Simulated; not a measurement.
Unnamed-code run on KMgH3 (Pm-3m, 5 atoms in the cell): self-consistent single point.

Method: PBEsol, PAW files made with PBE (plane waves; the unnamed code).

```yaml
crystal:
  lattice:
    - [3.98810, 0.00000, 0.00000]
    - [0.00000, 3.98810, 0.00000]
    - [0.00000, 0.00000, 3.98810]
  atoms:
    - { symbol: K, position: [0.00000, 0.00000, 0.00000] }
    - { symbol: Mg, position: [0.50000, 0.50000, 0.50000] }
    - { symbol: H, position: [0.50000, 0.00000, 0.50000] }
    - { symbol: H, position: [0.00000, 0.50000, 0.50000] }
    - { symbol: H, position: [0.50000, 0.50000, 0.00000] }
```

Reference input (self-consistent single point, DFT, LDA (PW92), plane waves, PAW files made with PBE): kpoints.mp_grid.grid = 4 4 4; hamiltonian.xc = lda; hamiltonian.pseudopotentials = {kind: paw} (the program's default PAW files); scf.occupations.method = fixed. This run's input differs from it in these lines:

Input for the unnamed code:
```diff
@@ -15,3 +15,3 @@
 hamiltonian:
-  xc: lda
+  xc: pbesol
   pseudopotentials:
```

The program printed (abridged):

```
SCF iter   1: F=—  HF=-3477.232858 eV  |F-HF|=—  |Δ(HF+E_count)|=         —  Δρ=5.87e-2  dr2=2.15e0  ethr=3.10e-3  ⟨swp⟩=4.5  Hψ=735  notcnv=0  defer=19
all-band conjugate gradients solve this SCF's bands
preconditioner: auto → Resta (q_TF=auto, 2.287 Å⁻¹)
SCF iter   2: F=—  HF=-3476.572784 eV  |F-HF|=—  |Δ(HF+E_count)|=   6.60e-1  Δρ=2.53e-2  dr2=4.62e-1  ethr=3.10e-3  ⟨swp⟩=2.0  Hψ=291  notcnv=0  defer=22
SCF iter   3: F=—  HF=-3476.408788 eV  |F-HF|=—  |Δ(HF+E_count)|=   1.64e-1  Δρ=3.34e-3  dr2=4.23e-3  ethr=2.10e-3  ⟨swp⟩=2.0  Hψ=207  notcnv=0  defer=23
SCF iter   4: F=—  HF=-3476.410083 eV  |F-HF|=—  |Δ(HF+E_count)|=   1.29e-3  Δρ=6.17e-4  dr2=1.24e-4  ethr=1.92e-5  ⟨swp⟩=2.3  Hψ=258  notcnv=0  defer=26
SCF iter   5: F=—  HF=-3476.410182 eV  |F-HF|=—  |Δ(HF+E_count)|=   9.96e-5  Δρ=5.18e-5  dr2=1.51e-6  ethr=5.62e-7  ⟨swp⟩=2.0  Hψ=275  notcnv=0  defer=26
SCF iter   6: F=—  HF=-3476.410248 eV  |F-HF|=—  |Δ(HF+E_count)|=   6.57e-5  Δρ=1.33e-5  dr2=1.14e-7  ethr=4.55e-10  ⟨swp⟩=10.6  Hψ=1072  notcnv=0
SCF iter   7: F=-3476.410248 eV  HF=-3476.410248 eV  |F-HF|=1.24e-9  |Δ(HF+E_count)|=   3.90e-8  Δρ=2.39e-6  dr2=2.88e-9  ethr=4.55e-10  ⟨swp⟩=5.0  Hψ=655  notcnv=0
SCF 1 converged in 7 iterations: F = -3476.410248 eV  dr2 = 2.88e-9
Free energy (F): -3476.410248 eV
Internal energy: -3476.410248 eV  (E = F + TS)
E sigma→0 (E₀):  -3476.410248 eV
Fermi energy:    3.250128 eV
--- Forces (eV/Å), atoms counted from 1 ---
  atom   1  K     -0.00000000    -0.00000000     0.00000000
   [... zero for the other atoms too ...]
--- Stress (GPa, compression-positive) ---
       -0.310515       0.000000       0.000000
        0.000000      -0.310515       0.000000
        0.000000       0.000000      -0.310515
  P = ⅓ Tr σ = -0.3105 GPa (-3.105 kbar)
  The stress holds the Pulay correction. Without it, at fixed plane waves, as pw.x and ABINIT print it: P = -0.3743 GPa
```

The run converged in 7 iterations. Against the reference run the pressure goes from -2.08 to -0.31 GPa and the gap on the mesh goes from 2.146 to 2.336 eV.

The starting cell comes from a database of computed structures (which also holds hypothetical and non-ambient phases and stackings), without a prior relaxation at this level. The unnamed code's pressure includes its estimate of the finite-basis (Pulay) stress.
